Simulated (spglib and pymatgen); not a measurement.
# Pr4Mn2As5 structure problem

An unreduced description of a crystal follows.

```
Pr4Mn2As5
1.0
   -2.68962     2.17447     2.41037
   -7.80857   -14.99802     4.81696
    3.64143    -1.37617     1.61816
As Mn Pr
5 2 4
Direct
  0.08967   0.78885   0.82297
  0.75634   0.19883   0.15630
  0.42301   0.99167   0.48964
  0.75634   0.58603   0.15630
  0.42301   0.37887   0.48964
  0.75634   0.33666   0.15630
  0.42301   0.24104   0.48964
  0.75634   0.88962   0.15630
  0.08967   0.09093   0.82297
  0.42301   0.68808   0.48964
  0.08967   0.48677   0.82297
```

Find the space group, the conventional cell and the occupied Wyckoff positions.

Trigonal, point group -3m, Pearson symbol hP11; the primitive cell holds 11 atoms. Sites, in one of the equivalent choices of origin:

Space group P-3m1 (No. 164); a = 4.216 Å, b = 4.216 Å, c = 17.582 Å, α = 90.00°, β = 90.00°, γ = 120.00°

```json
[
 {"atom": "Pr", "site": "2d", "symmetry": "3m.", "x": "0.3333", "y": "0.6667", "z": "0.1008"},
 {"atom": "Pr", "site": "2c", "symmetry": "3m.", "x": "0.0000", "y": "0.0000", "z": "0.3021"},
 {"atom": "Mn", "site": "2d", "symmetry": "3m.", "x": "0.6667", "y": "0.3333", "z": "0.4522"},
 {"atom": "As", "site": "2d", "symmetry": "3m.", "x": "0.3333", "y": "0.6667", "z": "0.4100"},
 {"atom": "As", "site": "2d", "symmetry": "3m.", "x": "0.6667", "y": "0.3333", "z": "0.2028"},
 {"atom": "As", "site": "1a", "symmetry": "-3m.", "x": "0.0000", "y": "0.0000", "z": "0.0000"}
]
```

Coordinates from mp-1095424 of the Materials Project (computed, not measured). Worked out with spglib and pymatgen to 0.01 Å.
